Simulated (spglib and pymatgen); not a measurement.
```cif
data_La3Pb
_chemical_formula_sum 'La3 Pb1'
_space_group_name_H-M_alt 'Pm-3m'
_space_group_IT_number 221
_space_group_name_Hall '-P 4 2 3'
_cell_length_a 5.07332
_cell_length_b 5.07332
_cell_length_c 5.07332
_cell_angle_alpha 90.000
_cell_angle_beta 90.000
_cell_angle_gamma 90.000
loop_
_atom_site_label
_atom_site_type_symbol
_atom_site_symmetry_multiplicity
_atom_site_Wyckoff_symbol
_atom_site_fract_x
_atom_site_fract_y
_atom_site_fract_z
_atom_site_occupancy
La1 La 3 c 0.00000 0.50000 0.50000 1
Pb1 Pb 1 a 0.00000 0.00000 0.00000 1
```

Q: Do the factor-group analysis of the Γ-point phonons.

A: Point group m-3m, 4 atoms in the primitive cell, 12 modes. Γ = 3T1u + T2u. Acoustic: T1u. IR active: 2T1u. Raman active: none. Silent: T2u. (Labels as in phonopy's character tables, standard setting.)

Structure: Materials Project mp-867883, relaxed with DFT. By spglib and pymatgen, symprec 0.01 Å.
